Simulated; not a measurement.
Defect: interstitial H in LiTaF6 (R-3), charge state +1. Calculation: PBE, PAW (plane waves to 420 eV).

Cell of 96 host sites held at the relaxed PBE lattice; the Γ point alone; Fermi-Dirac width 0.01 eV, spin-restricted; finite-size errors left in. Energies are static. Spin-orbit coupling is left out. The charge state is imposed; whether it is stable for some Fermi level was not computed. Sites that were not tried may lie lower. The start lies 0.038 eV above the lowest site run (PBE).

One image of a converged migration path:

```
CELL_PARAMETERS angstrom
     11.26378     0.00000     0.00000
     -5.63189     9.75472     0.00000
      0.00000     0.00000    13.81596
ATOMIC_POSITIONS crystal
  Li 0.16730 0.33494 0.16550
  Li 0.16718 0.83287 0.16528
  Li 0.66651 0.33364 0.16062
  Li 0.66557 0.83317 0.16553
  Ta 0.00043 0.99981 0.99980
  Ta 0.00241 0.50076 0.99802
  Ta 0.49966 0.99826 0.99858
  Ta 0.50177 0.49890 0.00356
  F  0.08031 0.41915 0.07920
  F  0.07998 0.91833 0.07964
  F  0.57987 0.41802 0.08455
  F  0.57906 0.91777 0.07922
  F  0.25426 0.24913 0.25168
  F  0.25288 0.74883 0.25580
  F  0.75184 0.25113 0.24260
  F  0.75319 0.74803 0.25143
  F  0.33928 0.42041 0.08128
  F  0.33821 0.91700 0.07775
  F  0.83894 0.42137 0.07502
  F  0.83903 0.91918 0.07921
  F  0.49560 0.24682 0.25252
  F  0.49390 0.74860 0.25628
  F  0.99297 0.24877 0.24941
  F  0.99428 0.74754 0.25207
  F  0.08130 0.16026 0.08014
  F  0.08193 0.66030 0.07922
  F  0.57742 0.15970 0.07753
  F  0.58021 0.66017 0.08248
  F  0.25330 0.00741 0.25101
  F  0.25156 0.50734 0.25537
  F  0.75153 0.00857 0.24828
  F  0.75413 0.50554 0.24965
  Li 0.98758 0.00221 0.46346
  Li 0.99210 0.49323 0.49174
  Li 0.50764 0.00646 0.49365
  Li 0.50249 0.50027 0.49732
  Ta 0.33448 0.16800 0.33089
  Ta 0.33263 0.66770 0.33571
  Ta 0.82884 0.17166 0.32503
  Ta 0.83173 0.66461 0.32989
  F  0.40946 0.08498 0.41379
  F  0.41200 0.58633 0.41625
  F  0.90696 0.09280 0.41075
  F  0.91290 0.58766 0.41287
  F  0.08227 0.39702 0.58224
  F  0.07613 0.92660 0.59728
  F  0.58818 0.41409 0.58517
  F  0.59221 0.91634 0.58457
  F  0.17003 0.08740 0.41072
  F  0.17184 0.58765 0.41716
  F  0.66781 0.09206 0.40502
  F  0.67134 0.58466 0.41025
  F  0.32184 0.40133 0.58416
  F  0.31773 0.91841 0.58680
  F  0.82981 0.41391 0.58610
  F  0.83350 0.91491 0.58907
  F  0.41361 0.32720 0.41245
  F  0.41251 0.82787 0.41736
  F  0.90841 0.33200 0.40586
  F  0.91165 0.82668 0.41133
  F  0.08592 0.14732 0.60001
  F  0.08139 0.68498 0.58492
  F  0.58715 0.17250 0.58485
  F  0.59130 0.67427 0.58410
  Li 0.33964 0.17367 0.84023
  Li 0.34498 0.66194 0.84343
  Li 0.83164 0.16539 0.83503
  Li 0.82634 0.66262 0.83855
  Ta 0.16702 0.32881 0.66869
  Ta 0.17352 0.82638 0.67712
  Ta 0.66762 0.33314 0.66582
  Ta 0.66896 0.83325 0.66605
  F  0.24946 0.25283 0.75073
  F  0.25211 0.74497 0.74904
  F  0.74707 0.25187 0.74588
  F  0.74631 0.75128 0.74798
  F  0.41814 0.07575 0.91605
  F  0.42386 0.57831 0.91941
  F  0.92135 0.08105 0.91904
  F  0.92717 0.58439 0.91561
  F  0.00525 0.24964 0.74649
  F  0.00803 0.75507 0.74825
  F  0.50608 0.25232 0.74550
  F  0.50506 0.75052 0.74372
  F  0.16171 0.07985 0.91937
  F  0.16525 0.58013 0.91867
  F  0.66128 0.07992 0.91928
  F  0.66357 0.57823 0.92422
  F  0.24671 0.49060 0.74449
  F  0.24426 0.99189 0.74859
  F  0.74785 0.49348 0.74655
  F  0.74670 0.99217 0.74788
  F  0.42247 0.33802 0.92316
  F  0.42145 0.83762 0.91715
  F  0.92256 0.34078 0.91699
  F  0.92046 0.83961 0.91844
  H  0.07074 0.00911 0.61675
```
Cell charge +1.

### Question
Which atoms (counted from 1) feel the largest forces?

### Answer

| atom | element | Fx | Fy | Fz (eV/Å) |
|---|---|---|---|---|
| 97 | H | 0.17 | 0.37 | -0.06 |
| 61 | F | 0.08 | -0.11 | 0.08 |
| 56 | F | -0.08 | -0.01 | -0.08 |
| 45 | F | 0.02 | -0.07 | -0.02 |
| 33 | Li | -0.03 | -0.05 | 0.01 |
